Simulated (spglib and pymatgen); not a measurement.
Space group Cmcm (No. 63); a = 3.7458 Å, b = 6.6365 Å, c = 5.9457 Å, α = β = γ = 90.00°

```tsv
atom	site	symmetry	x	y	z
Pr	4c	m2m	0.0000	0.1535	0.7500
```

**Question.** How many optical modes are there at Γ, of which symmetry, and which show in IR and Raman spectra?

**Answer.** Point group mmm, 2 atoms in the primitive cell, 6 modes. Γ = Ag + B1g + B3g + B1u + B2u + B3u. Acoustic: B1u + B2u + B3u. IR active: none. Raman active: Ag + B1g + B3g. Silent: none. (Labels as in phonopy's character tables, standard setting.)

Coordinates from mp-1009594 of the Materials Project (computed, not measured). Analysis: spglib and pymatgen, 0.01 Å.
